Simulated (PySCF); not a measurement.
Gas-phase reaction: 2 SnH3Cl + 2 Cl + 2 SnO ⇌ 4 SnHCl + H2O2

Energies from PySCF, thermal terms from the rigid-rotor harmonic-oscillator model, ideal gas at 1 bar. † marks an energy on the PBE0/def2-TZVP geometry and frequencies; other levels use their own. CCSD(T) freezes the core. Open shells (unrestricted): Cl (multiplicity 2); the rest are closed-shell singlets. Spin-orbit splitting is ignored; it lowers the true energy and changes the entropy of Cl. Sn: scalar-relativistic def2 core potential, no spin-orbit coupling. SnH3Cl, SnHCl: computed as isolated molecules; such fragments, hydroxides, amides, oligomers or adducts are transient or little studied in the gas. CCSD(T) isn't extrapolated to the basis-set limit. Warning, large T1 diagnostic: SnO (CCSD(T)/def2-TZVPP†).

CCSD(T)/def2-TZVPP† gives ΔH°(298 K) = -268 kJ.

### Question
What do PBE/def2-SVP, HF/def2-TZVP†, PBE0/def2-QZVP† give?

### Answer
PBE/def2-SVP: -385 kJ; HF/def2-TZVP†: -297 kJ; PBE0/def2-QZVP†: -369 kJ. For scale, ΔH°(298 K) is -268 kJ at this level, -362 kJ at ωB97M-V/def2-TZVP†, and runs from -733 to -184 kJ over the 18 levels computed.
